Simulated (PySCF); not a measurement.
Gas-phase reaction: Al + 2 CH₂ + AlCl₂ + 2 HCl = 2 Al(CH₃)Cl₂

Computed with PySCF and rigid-rotor harmonic-oscillator thermochemistry at 1 bar. † marks an energy on the PBE0/def2-TZVP geometry and frequencies. Open shells (unrestricted): Al (multiplicity 2), CH₂ (multiplicity 3), AlCl₂ (multiplicity 2); the rest are closed-shell singlets. Spin-orbit splitting is ignored; it lowers the true energy and changes the entropy of Al. B3LYP is the form with VWN-RPA correlation. Al(CH₃)Cl₂: computed as isolated molecules; such fragments, hydroxides, amides, oligomers or adducts are transient or little studied in the gas.

B3LYP/def2-TZVP† gives ΔH°(298 K) = -1508 kJ.

Question: What do ωB97X-V/def2-TZVP†, M06-2X/def2-TZVP†, HF/def2-TZVP† give?

Answer: ωB97X-V/def2-TZVP†: -1605 kJ; M06-2X/def2-TZVP†: -1557 kJ; HF/def2-TZVP†: -1186 kJ. For scale, ΔH°(298 K) is -1508 kJ at this level, -1588 kJ at ωB97M-V/def2-TZVP†, and runs from -1723 to -1186 kJ over the 19 levels computed.
